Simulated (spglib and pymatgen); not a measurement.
Space group I4/mcm (No. 140); a = 8.228 Å, b = 8.228 Å, c = 6.533 Å, α = 90.00°, β = 90.00°, γ = 90.00°

| atom | site | symmetry | x | y | z |
|---|---|---|---|---|---|
| Tl | 4a | 422 | 0.0000 | 0.0000 | 0.2500 |
| Ga | 4b | -42m | 0.0000 | 0.5000 | 0.2500 |
| Se | 8h | m.2m | 0.1592 | 0.3408 | 0.0000 |

Q: What layers does a cut along (001) meet, and what is the surface unit cell?

A: Surface mesh 8.228 Å × 8.228 Å, angle 90.0°, area 67.70 Å². The stacking repeats (up to a lateral shift) every 3.266 Å. Layers (atoms within 0.1 Å grouped), per mesh:

| layer | height (Å) | atoms | gap to next (Å) |
|---|---|---|---|
| 1 | 0.00 | Se4 | 1.63 |
| 2 | 1.63 | Ga2 Tl2 | 1.63 |

Structure: Materials Project mp-9580, relaxed with DFT. (spglib and pymatgen; tolerance 0.01 Å.)
